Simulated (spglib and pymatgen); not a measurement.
This cell was written in a non-standard basis with a shifted origin.

```cif
data_N8O24Zn4
_chemical_formula_sum 'N8 O24 Zn4'
_space_group_name_H-M_alt 'P 1'
_space_group_IT_number 1
_cell_length_a 7.48371
_cell_length_b 7.48371
_cell_length_c 12.96217
_cell_angle_alpha 54.736
_cell_angle_beta 54.736
_cell_angle_gamma 90.000
loop_
_space_group_symop_operation_xyz
  'x, y, z'
loop_
_atom_site_label
_atom_site_type_symbol
_atom_site_fract_x
_atom_site_fract_y
_atom_site_fract_z
_atom_site_occupancy
N1 N 0.45618 0.19291 0.20669 1
N2 N 0.95618 0.54777 0.70669 1
N3 N 0.95618 0.54777 0.35183 1
N4 N 0.60132 0.69291 0.20669 1
N5 N 0.10132 0.04777 0.70669 1
N6 N 0.45618 0.90263 0.85183 1
N7 N 0.31104 0.40263 0.85183 1
N8 N 0.81104 0.04777 0.35183 1
O1 O 0.06569 0.78485 0.23607 1
O2 O 0.10688 0.17534 0.58537 1
O3 O 0.34667 0.19847 0.32245 1
O4 O 0.97931 0.81069 0.82245 1
O5 O 0.56569 0.89707 0.73607 1
O6 O 0.71639 0.57090 0.21294 1
O7 O 0.69326 0.30798 0.08537 1
O8 O 0.71910 0.42020 0.47315 1
O9 O 0.19597 0.52464 0.84558 1
O10 O 0.21910 0.78756 0.97315 1
O11 O 0.21639 0.15728 0.71294 1
O12 O 0.69597 0.93826 0.34558 1
O13 O 0.82861 0.65728 0.71294 1
O14 O 0.32861 0.07090 0.21294 1
O15 O 0.93305 0.28485 0.23607 1
O16 O 0.60688 0.80798 0.08537 1
O17 O 0.19326 0.67534 0.58537 1
O18 O 0.80548 0.92020 0.47315 1
O19 O 0.43305 0.39707 0.73607 1
O20 O 0.84667 0.31069 0.82245 1
O21 O 0.08375 0.43826 0.34558 1
O22 O 0.47931 0.69847 0.32245 1
O23 O 0.30548 0.28756 0.97315 1
O24 O 0.58375 0.02464 0.84558 1
Zn1 Zn 0.95618 0.54777 0.02926 1
Zn2 Zn 0.45618 0.54777 0.52926 1
Zn3 Zn 0.45618 0.04777 0.02926 1
Zn4 Zn 0.95618 0.04777 0.52926 1
```

Problem. Find the space group, the conventional cell and the occupied Wyckoff positions.

Solution. Cubic, point group m-3, Pearson symbol cP36; the primitive cell holds 36 atoms. Sites, in one of the equivalent choices of origin:

Space group Pa-3 (No. 205); a = b = c = 7.484 Å, α = β = γ = 90.00°

| atom | site | symmetry | x | y | z |
|---|---|---|---|---|---|
| Zn | 4b | .-3. | 0.5000 | 0.5000 | 0.5000 |
| N | 8c | .3. | 0.1774 | 0.1774 | 0.1774 |
| O | 24d | 1 | 0.0561 | 0.2932 | 0.1837 |

Coordinates from mp-772617 of the Materials Project (computed, not measured). Worked out with spglib and pymatgen to 0.01 Å.
